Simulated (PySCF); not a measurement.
Gas-phase reaction: 2 H2BNH2 → HBNH + BH3 + NH3

Energies from PySCF (xtb for GFN2), thermal terms from the rigid-rotor harmonic-oscillator model, ideal gas at 1 bar. † marks an energy on the PBE0/def2-TZVP geometry and frequencies; other levels use their own. 6-31G* has spherical d functions here. All species are closed-shell singlets. H2BNH2, HBNH: computed as isolated molecules; such fragments, hydroxides, amides, oligomers or adducts are transient or little studied in the gas. The harmonic model lacks anharmonicity and excited electronic states, which grow with temperature; levels with a mode under 35 cm⁻¹ are left out.

ΔH° and ΔS° at 298 K: GFN2-xTB 222 kJ, 135 J/K; HF/6-31G* 277 kJ, 132 J/K; HF/def2-TZVP† 266 kJ, 134 J/K.

**Question.** With the heat capacities included, give log10 K (1 bar) at 800, 1200, 1400, 1800, 2500 K from GFN2-xTB, HF/6-31G*, HF/def2-TZVP†.

**Answer.** 
| T (K) | GFN2-xTB | HF/6-31G* | HF/def2-TZVP† |
|---|---|---|---|
| 800 | -7.2 | -11.0 | -10.1 |
| 1200 | -2.4 | -4.9 | -4.3 |
| 1400 | -1.0 | -3.2 | -2.6 |
| 1800 | 0.8 | -0.9 | -0.4 |
| 2500 | 2.5 | 1.2 | 1.6 |
